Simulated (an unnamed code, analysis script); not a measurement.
**Energy of spin spirals in CrBr2**

It takes space group C2/m (No. 12, monoclinic). Conventional cell: a = 7.489 Å, b = 3.662 Å, c = 6.507 Å, α = 90.00°, β = 96.41°, γ = 90.00°. Nearest to Cr lie 6 Br at 2.55 to 3.20 Å. Nearest to Br lie 3 Cr at 2.55 to 3.20 Å. Farther neighbours and most contacts between anions are not listed.

```xyz
3
Lattice="3.7447 -1.8311 0.0000 3.7447 1.8311 0.0000 -0.7268 0.0000 6.4659" Properties=species:S:1:pos:R:3 pbc="T T T"
Cr    0.0000    0.0000    0.0000
Br    4.6669    0.0000    1.5080
Br    2.0956    0.0000    4.9579
```

| Property | Result |
| --- | --- |
| method | PBE, PAW set soft_2; spin spirals by the generalised Bloch theorem, no spin–orbit coupling (and 2 further levels or steps) |
| program | unnamed code and analysis script 1 |
| settings of one run | cutoff 420 eV, 8×8×4 k-mesh, Fermi-Dirac occupations, smearing width 0.05 eV, cone angle 90 °, wavevectors 7, starting moments 3.51 0 0 μB |
| notes | No spin model is given, since the independent points are too few for the number of shells that the script fitted. Without a U, semilocal functionals delocalise the d or f electrons of such compounds, which shrinks moments, overestimates superexchange, narrows or closes the gap and can change the order. |
| lowest point of the path | q = (-0.5, 0, 0), -24.5 meV a magnetic atom from q = 0 |
| highest point | 0.398 meV a magnetic atom |

The state at q = (-0.5, 0, 0) lies 24.5 meV a magnetic atom below the ferromagnetic start, so that start is not the lowest state; a flat spiral with q made of halves, on one magnetic atom a cell, is a collinear order of a doubled cell. The moments change by at most 1 % from their size at q = 0, so they are well localised.

Wall times in the study that this comes from, which may hold more runs than are used here (unnamed code, CrBr2, 3 atoms, k-mesh 8×8×4, cutoff 420 eV), on shared hosts:

| run | level | hardware | runs | wall time |
| --- | --- | --- | --- | --- |
| SCF (altered settings) | PBE, spin spiral | 4 threads of Arm Neoverse V2 | 1 | 33 s |
| SCF | PBE, spin-polarised | 1 thread of Arm Neoverse V2 | 1 | 17 s |
| SCF, from a saved state | PBE, spin spiral | 1 thread of Arm Neoverse V2 | 7 | 37 to 96 s each |

Each time is that of one step. Some steps read the files of earlier runs, which need not all be listed here.

[Logs and program files are shortened in this print: banners, set-up blocks, solver, clock and traceback lines can be left out without a mark of their own.]

[Logs are printed without paths, hosts, clocks, repeated set-up lines and the standing remarks that a program may print on its own settings, such as how far it seeks lower states.]

[Hosts, paths, dates, database ids (printed as entryN), source tags and the programs' standing remarks are cut or masked in the printed files.]
